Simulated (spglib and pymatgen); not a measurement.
BaCeO₃: orthorhombic, a = 6.2303 Å, b = 8.7747 Å, c = 6.3022 Å, α = 90.00°, β = 90.00°, γ = 90.00°.

Question: Compute d for (3 3 -1) and (3 3 -2) and their interplanar angle.

Answer: d(3 3 -1) = 1.635 Å, d(3 3 -2) = 1.492 Å, angle between normals 13.2°; both lie in the zone [-1 1 0].

Question: Compute d for (130) and (101) and their interplanar angle.

Answer: d(130) = 2.648 Å, d(101) = 4.431 Å, angle between normals 72.4°; both lie in the zone [3 -1 -3].

Question: Give the spacings of the planes (310) and (1 3 -2) and the angle between them.

Answer: d(310) = 2.021 Å, d(1 3 -2) = 2.027 Å, angle between normals 61.6°; both lie in the zone [-1 3 4].

Coordinates from mp-3316 of the Materials Project (computed, not measured). (spglib and pymatgen; tolerance 0.01 Å.)
